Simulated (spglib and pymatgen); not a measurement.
## Lu(BRh)4 in P4₂/nmc

```cif
data_B8Lu2Rh8
_chemical_formula_sum 'Lu2 B8 Rh8'
_space_group_name_H-M_alt 'P42/nmc :1'
_space_group_IT_number 137
_space_group_name_Hall 'P 4n 2n -1n'
_cell_length_a 5.32566
_cell_length_b 5.32566
_cell_length_c 7.42021
_cell_angle_alpha 90.000
_cell_angle_beta 90.000
_cell_angle_gamma 90.000
loop_
_space_group_symop_operation_xyz
  'x, y, z'
  '-y+1/2, x+1/2, z+1/2'
  '-x, -y, z'
  'y+1/2, -x+1/2, z+1/2'
  'x+1/2, -y+1/2, -z+1/2'
  '-y, -x, -z'
  '-x+1/2, y+1/2, -z+1/2'
  'y, x, -z'
  '-x+1/2, -y+1/2, -z+1/2'
  'y, -x, -z'
  'x+1/2, y+1/2, -z+1/2'
  '-y, x, -z'
  '-x, y, z'
  'y+1/2, x+1/2, z+1/2'
  'x, -y, z'
  '-y+1/2, -x+1/2, z+1/2'
loop_
_atom_site_label
_atom_site_type_symbol
_atom_site_symmetry_multiplicity
_atom_site_Wyckoff_symbol
_atom_site_fract_x
_atom_site_fract_y
_atom_site_fract_z
_atom_site_occupancy
Lu1 Lu 2 a 0.00000 0.00000 0.00000 1
B1 B 8 g 0.33127 0.00000 0.35051 1
Rh1 Rh 8 g 0.00000 0.24906 0.35411 1
```

Task: Do the factor-group analysis of the Γ-point phonons.

Result: Point group 4/mmm, 18 atoms in the primitive cell, 54 modes. Γ = 4A1g + 2A2g + 5B1g + 2B2g + 7Eg + 2A1u + 5A2u + 2B1u + 4B2u + 7Eu. Acoustic: A2u + Eu. IR active: 4A2u + 6Eu. Raman active: 4A1g + 5B1g + 2B2g + 7Eg. Silent: 2A2g + 2A1u + 2B1u + 4B2u. (Labels as in phonopy's character tables, standard setting.)

The structure is the DFT-relaxed one (GGA, GGA+U or r2SCAN) of Materials Project entry mp-1188110. Analysis: spglib and pymatgen, 0.01 Å.
